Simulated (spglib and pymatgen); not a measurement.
**HoAu2 in I4/mmm**

```cif
data_Au4Ho2
_chemical_formula_sum 'Ho2 Au4'
_space_group_name_H-M_alt 'I4/mmm'
_space_group_IT_number 139
_space_group_name_Hall '-I 4 2'
_cell_length_a 3.70346
_cell_length_b 3.70346
_cell_length_c 8.97045
_cell_angle_alpha 90.000
_cell_angle_beta 90.000
_cell_angle_gamma 90.000
loop_
_atom_site_label
_atom_site_type_symbol
_atom_site_symmetry_multiplicity
_atom_site_Wyckoff_symbol
_atom_site_fract_x
_atom_site_fract_y
_atom_site_fract_z
_atom_site_occupancy
Ho1 Ho 2 a 0.00000 0.00000 0.00000 1
Au1 Au 4 e 0.00000 0.00000 0.33541 1
```

Decompose the zone-centre vibrations into irreducible representations and say which are IR or Raman active.

Point group 4/mmm, 3 atoms in the primitive cell, 9 modes. Γ = A1g + Eg + 2A2u + 2Eu. Acoustic: A2u + Eu. IR active: A2u + Eu. Raman active: A1g + Eg. Silent: none. (Labels as in phonopy's character tables, standard setting.)

The structure is the DFT-relaxed one (GGA, GGA+U or r2SCAN) of Materials Project entry mp-990. (spglib and pymatgen; tolerance 0.01 Å.)
